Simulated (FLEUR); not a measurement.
**How far to go with the k-point mesh: PbS (I4mm, 2 atoms in the cell)**

```
CELL_PARAMETERS angstrom
      0.00000     2.95515     2.95515
      2.95515     0.00000     2.95515
      2.95515     2.95515     0.00000
ATOMIC_POSITIONS crystal
  Pb 0.00846 0.00846 0.99154
  S  0.50000 0.50000 0.50000
```

Computed with FLEUR with PBEsol, all-electron FLAPW (FLEUR), scalar-relativistic valence.

Base settings: Kmax = 4 1/bohr; GmaxXC = 16 1/bohr; xcFunctional = PBEs; jspins = 1; l_soc = F; mode = hist; fermiSmearingEnergy = 0.00073499 Htr; mesh (inpgen div1-3) = 3 3 3; inpgen gamma flag = false; Gmax = 16 1/bohr.

Moved along: kpt_gamma.

The second cell is the first with its lattice scaled by 0.98.

Only quantities that move along the ladder and can be compared are tabulated.

Core times come from one kind of shared machine, to one figure; runs under 30 s give none.

The starting cell has typed, rounded lattice constants, without a prior relaxation at this level. Its lattice was rescaled by up to half a per cent. One atom was moved a little off its site on purpose. Spin-orbit coupling is off. Values depend on the basis (sphere radii, cutoffs, local orbitals), which need not be converged.

```tsv
kpt_div	free energy less the last step's (meV/atom)	energy of the compressed cell less the first (meV/atom)	largest difference of a force vector from the last step's (eV/Å)	gap on the mesh (eV)	core time / last (rough)
2 2 2	713.00	43.45	0.890	0.065	0.06
3 3 3	-64.08	4.89	0.017	2.163	–
4 4 4	5.57	14.55	0.091	0.256	0.08
5 5 5	-8.11	14.80	0.006	1.251	0.07
6 6 6	-1.68	15.99	0.022	0.260	0.2
7 7 7	-1.59	16.59	0.001	0.899	0.1
8 8 8	-0.44	17.01	0.007	0.259	0.2
9 9 9	-0.48	17.20	0.000	0.714	0.2
11 11 11	-0.16	17.45	0.000	0.601	0.4
13 13 13	-0.04	17.56	0.000	0.527	0.5
15 15 15	0.00	17.60	0.000	0.474	1
```

Coarsest kpt_div that holds the energy of the compressed cell less the first within 0.2 meV/atom of the last step, with all finer ones: 11 11 11, at about 0.4 of the last step's time; the step before is off by 0.40 meV/atom.

Coarsest kpt_div that holds the free energy within 1 meV/atom of the last step, with all finer ones: 8 8 8, at about 0.2 of the last step's time; the step before is off by 1.6 meV/atom.

Two neighbours can agree and both be off: 4 4 4 and 5 5 5 differ by 0.25 meV/atom in the energy of the compressed cell less the first, yet lie about 2.8 meV/atom from the last step.

The gap on the mesh jumps up and down from mesh to mesh; it is no smooth measure of convergence.
